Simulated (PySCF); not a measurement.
Gas-phase reaction: 3 SiH₄ + 3 C₆H₆ → c-Si₃H₆ + 6 C₃H₄ (propyne)

Computed with PySCF (xtb for GFN2) and rigid-rotor harmonic-oscillator thermochemistry at 1 bar. † marks an energy on the PBE0/def2-TZVP geometry and frequencies; other levels use their own. All species are closed-shell singlets. c-Si₃H₆: computed as isolated molecules; such fragments, hydroxides, amides, oligomers or adducts are transient or little studied in the gas.

M06-2X/def2-TZVP† gives ΔH°(298 K) = 1033 kJ.

Problem. What do GFN2-xTB, PBE/def2-SVP, PBE0/def2-TZVP give?

Solution. GFN2-xTB: 1290 kJ; PBE/def2-SVP: 1154 kJ; PBE0/def2-TZVP: 1113 kJ. For scale, ΔH°(298 K) is 1033 kJ at this level, 1075 kJ at ωB97M-V/def2-TZVP†, and runs from 994 to 1290 kJ over the 18 levels computed.
